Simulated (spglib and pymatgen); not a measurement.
## K6CoS4 structure problem

Space group P6₃mc (No. 186); a = b = 9.8083 Å, c = 7.7173 Å, α = β = 90.00°, γ = 120.00°

```csv
atom,site,symmetry,x,y,z
K,6c,.m.,0.5293,0.0587,0.3664
K,6c,.m.,0.2932,0.1466,0.0424
Co,2b,3m.,0.3333,0.6667,0.2527
S,6c,.m.,0.2004,0.4008,0.1561
S,2b,3m.,0.6667,0.3333,0.0595
```

Task: Compute the powder pattern for Cu Kα1 radiation (λ = 1.54056 Å).

Result: Simulated powder pattern, Cu Kα1, λ = 1.54056 Å (kinematic, ideal powder, no thermal factors, no anomalous dispersion; the 30 strongest lines at most, above 1 %, up to 2θ = 90°):

```tsv
2θ (°)	d (Å)	I/Imax (%)	hkl
10.41	8.494	64	(1 0 -1 0)
15.50	5.712	40	(1 0 -1 1)
20.90	4.247	6.9	(2 0 -2 0)
25.33	3.513	25	(1 0 -1 2)
27.76	3.211	6.4	(2 1 -3 0)
29.43	3.033	10	(1 1 -2 2)
30.12	2.964	100	(2 1 -3 1)
31.29	2.856	90	(2 0 -2 2)
33.69	2.658	41	(3 0 -3 1)
36.37	2.468	15	(2 1 -3 2)
36.46	2.462	33	(1 0 -1 3)
36.62	2.452	86	(2 2 -4 0)
40.98	2.200	19	(2 0 -2 3)
45.13	2.008	13	(2 1 -3 3)
47.73	1.904	8.0	(3 0 -3 3)
48.12	1.889	8.0	(3 2 -5 1)
48.92	1.860	7.4	(4 0 -4 2)
50.60	1.802	11	(4 1 -5 1)
52.02	1.757	9.3	(2 0 -2 4)
52.57	1.739	14	(3 2 -5 2)
52.64	1.737	11	(3 1 -4 3)
55.33	1.659	18	(5 0 -5 1)
55.52	1.654	6.7	(2 1 -3 4)
56.22	1.635	8.6	(3 3 -6 0)
59.46	1.553	25	(3 2 -5 3)
64.15	1.451	9.9	(2 0 -2 5)
68.19	1.374	10	(4 3 -7 1)
70.20	1.340	11	(5 2 -7 1)
83.43	1.158	7.7	(5 3 -8 2)+(7 0 -7 2)
89.15	1.097	6.9	(7 0 -7 3)+(5 3 -8 3)
```

Structure: Materials Project mp-14794, relaxed with DFT. By spglib and pymatgen, symprec 0.01 Å.
